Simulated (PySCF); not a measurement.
Gas-phase reaction: 3 BH2Cl ⇌ 2 BH3 + 3 Cl + B

Method: PySCF energies (xtb for GFN2) plus ideal-gas RRHO corrections (1 bar). † marks an energy on the PBE0/def2-TZVP geometry and frequencies; other levels use their own. MP2 and CCSD(T) freeze the core. Open shells (unrestricted): Cl (multiplicity 2, electronic degeneracy 6), B (multiplicity 2, electronic degeneracy 6); the rest are closed-shell singlets. GFN2 has no spin-polarisation term. Spin-orbit splitting is ignored; it lowers the true energy and changes the entropy of Cl, B. BH2Cl: computed as isolated molecules; such fragments, hydroxides, amides, oligomers or adducts are transient or little studied in the gas. MP2 isn't extrapolated to the basis-set limit; its ΔH°(298 K) is 1381.7 kJ in def2-SVP and 1417.0 kJ in def2-TZVPP. CCSD(T) isn't extrapolated to the basis-set limit; its ΔH°(298 K) is 1319.5 kJ in def2-SVP and 1337.5 kJ in def2-TZVPP. The harmonic model lacks anharmonicity and excited electronic states, which grow with temperature; levels with a mode under 35 cm⁻¹ are left out.

| level | ΔE electronic, kJ | ΔH°(298 K), kJ | ΔS°(298 K), J/K | ΔG°(1400 K), kJ |
|---|---|---|---|---|
| BLYP/def2-TZVP† | 1361 | 1346 | 332 | 862 |
| CCSD(T)/def2-SVP† | 1335 | 1320 | 332 | 836 |
| GFN2-xTB | 1579 | 1567 | 332 | 1085 |
| HF/def2-TZVP† | 1068 | 1053 | 332 | 570 |
| MP2/def2-SVP† | 1397 | 1382 | 332 | 899 |
| PBE/def2-TZVP† | 1456 | 1441 | 332 | 958 |
| LDA/def2-TZVP† | 1649 | 1634 | 332 | 1151 |
| ωB97M-V/def2-TZVP† | 1418 | 1403 | 332 | 920 |
| ωB97X-V/def2-TZVP† | 1404 | 1389 | 332 | 906 |
ΔH° is lowest at HF/def2-TZVP† and highest at LDA/def2-TZVP†. No reference value is set beside these.
